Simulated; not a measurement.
# HgTe structure problem

A model phase of HgTe is hexagonal.

Simulated powder pattern, Ag Kα, λ = 0.560885 Å (kinematic, ideal powder, no thermal factors, no anomalous dispersion; the 18 strongest lines at most, above 1 %, up to 2θ = 30°):

```csv
2θ (°),I/Imax (%)
7.91,91
8.34,56
8.94,79
11.50,39
13.72,95
14.83,100
15.85,16
16.08,66
16.40,18
20.25,43
21.02,15
21.44,17
22.43,31
23.87,20
24.54,48
25.33,18
26.38,19
29.85,26
```

**Question.** What lattice and cell parameters give these lines?

**Answer.** Centring P, a = 4.6971 Å, b = 4.6971 Å, c = 7.7108 Å, α = 90.00°, β = 90.00°, γ = 120.00°. Lines: 7.91° (1 0 -1 0), 8.34° (0002), 8.94° (1 0 -1 1), 11.50° (1 0 -1 2), 13.72° (1 1 -2 0), 14.83° (1 0 -1 3), 15.85° (2 0 -2 0), 16.08° (1 1 -2 2), 16.40° (2 0 -2 1), 20.25° (2 0 -2 3), 21.02° (2 1 -3 0), 21.44° (2 1 -3 1), 22.43° (1 0 -1 5), 23.87° (3 0 -3 0), 24.54° (2 1 -3 3), 25.33° (3 0 -3 2), 26.38° (2 0 -2 5), 29.85° (2 1 -3 5). The structure behind the pattern has space group P6₃mc (No. 186); the lines alone need not fix it.

Cell and atoms are relaxed ones (PBE, not spin-polarised, no dispersion term). These elements were put into this structure type; it need not be a real phase. Analysis: spglib and pymatgen, 0.01 Å.
